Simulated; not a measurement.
Run on AuAl2 (Fm-3m, 3 atoms in the cell): relaxation of cell and atoms.

Computed with PBE (plane waves, PAW).

The change in words: atoms on their sites; basis.ecutwfc: 420 eV → 355 eV; relax: default → cell and atoms. Reference geometry:
```yaml
crystal:
  lattice:
    - [0.00000, 3.01500, 3.01500]
    - [3.01500, 0.00000, 3.01500]
    - [3.01500, 3.01500, 0.00000]
  atoms:
    - { symbol: Al, position: [0.25000, 0.25000, 0.25000] }
    - { symbol: Al, position: [0.75000, 0.75000, 0.75000] }
    - { symbol: Au, position: [0.00829, 0.00829, 0.99171] }
```

Reference input (self-consistent single point, DFT, PBE, plane waves, default PAW files): basis.ecutwfc = 420 eV; kpoints.mp_grid.grid = 10 10 10; hamiltonian.xc = pbe; hamiltonian.pseudopotentials = {kind: paw} (the program's default PAW files); scf.occupations.method = fermi_dirac; scf.occupations.width = 0.1 eV. This run's input differs from it in these lines:

Input for the program:
```diff
@@ -8,5 +8,5 @@
     - { symbol: Al, position: [0.750000, 0.750000, 0.750000] }
-    - { symbol: Au, position: [0.008292, 0.008292, -0.008292] }
+    - { symbol: Au, position: [0.000000, 0.000000, 0.000000] }
 basis:
-  ecutwfc: 420.0
+  ecutwfc: 355.0
 kpoints:
@@ -18,2 +18,4 @@
   occupations: { method: fermi_dirac, width: 0.1 }
+relax:
+  cell: {}
 output:
```

Output, abridged:

```
   [... SCF lines of the steps left out ...]
relax step   1: F+E_penalty+E_count = -14225.63022845 eV  Δ(F+E_penalty+E_count) = +0.000e0 eV  max|allowed force component| = 3.392e-17 eV/Å  Δτ_max = 0.0000 Å  P = +1.750 GPa  Ω = 54.814 Å³  (6 SCF iters, dr2 threshold 1.00e-7 eV, accepted)
relax step   2: F+E_penalty+E_count = -14225.63075260 eV  Δ(F+E_penalty+E_count) = -5.241e-4 eV  max|allowed force component| = 6.476e-17 eV/Å  Δτ_max = 0.0000 Å  P = -0.638 GPa  Ω = 55.998 Å³  energy of the carried Pulay correction = -3.414e-3 eV  [...]
   [... lines left out ...]
relax step   5: F+E_penalty+E_count = -14225.63467587 eV  Δ(F+E_penalty+E_count) = +7.234e-5 eV  max|allowed force component| = 4.009e-17 eV/Å  Δτ_max = 0.0000 Å  P = +0.001 GPa  Ω = 55.703 Å³  energy of the carried Pulay correction = -7.661e-5 eV  [...]
relax step   6: F+E_penalty+E_count = -14225.63472037 eV  Δ(F+E_penalty+E_count) = -4.449e-5 eV  max|allowed force component| = 4.356e-17 eV/Å  Δτ_max = 0.0000 Å  P = +0.002 GPa  Ω = 55.703 Å³  stress off target by 1.66e-3 GPa  SCF on the basis [...]
basis re-selected at this cell: Δ(F+E_penalty+E_count) = -4.449e-5 eV, ΔP = +0.001 GPa vs the last step
the relaxation is at rest under the 48 symmetry operations that the run kept from its start: a minimum is not shown …
Stability not checked: this state was not tested for a lower state beside it, because too few of the mixer's solves of this state at the end of the SCF gave a …
Free energy (F): -14225.634720 eV
Internal energy: -14225.606641 eV  (E = F + TS)
   [... lines left out ...]
Fermi energy:    10.811214 eV
  cell:  # Å, volume = 55.7030 Å³
   [... lines left out ...]
    - [3.6622986486437067e-35, 3.0312103998768807, 3.0312103998768807]
    - [3.0312103998768807, -2.993531069326159e-34, 3.0312103998768807]
    - [3.0312103998768807, 3.0312103998768807, -1.7993032491162555e-34]
  atoms:
    - { symbol: Al, position: [0.25, 0.25, 0.25] }
    - { symbol: Al, position: [0.75, 0.75, 0.75] }
    - { symbol: Au, position: [-1.2398595436157924e-34, 1.3493730766498348e-34, -8.481060697497115e-35] }
```

The run converged. 

Summary of the result:
```
Item                                                                               Value
-----------------------------------------------  ---------------------------------------
Free energy E − TS (on the zero of these files)                           -14225.6347 eV
Fermi level (on the code's own zero)                                            10.81 eV
Pressure                                                                        0.00 GPa
Final cell                                       a = b = c = 4.287 Å, α = β = γ = 60.00°
Final volume per atom                                                           18.57 Å³
Relaxation steps                                                                       6
```

The starting cell has typed, rounded lattice constants, without a prior relaxation at this level. Its lattice was rescaled by up to half a per cent. The relaxation keeps the symmetry of its start, so its end need not be a minimum. The program's pressure includes its estimate of the finite-basis (Pulay) stress. The cutoff lies below the one recommended for these files.
